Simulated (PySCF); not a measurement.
Gas-phase reaction: 3 NH3 + 3 Si → trisilylamine + N2

Energies from PySCF, thermal terms from the rigid-rotor harmonic-oscillator model, ideal gas at 1 bar. † marks an energy on the PBE0/def2-TZVP geometry and frequencies; other levels use their own. 6-31G* has spherical d functions here. Open shells (unrestricted): Si (multiplicity 3); the rest are closed-shell singlets. Spin-orbit splitting is ignored; it lowers the true energy and changes the entropy of Si.

r2SCAN/def2-TZVP† gives ΔH°(298 K) = -1316 kJ.

Problem. What do PBE0/def2-TZVP, PBE0/def2-SVP†, HF/6-31G* give?

Solution. PBE0/def2-TZVP: -1264 kJ; PBE0/def2-SVP†: -1265 kJ; HF/6-31G*: -1069 kJ. For scale, ΔH°(298 K) is -1316 kJ at this level, -1337 kJ at ωB97M-V/def2-TZVP†, and runs from -1400 to -1069 kJ over the 17 levels computed.
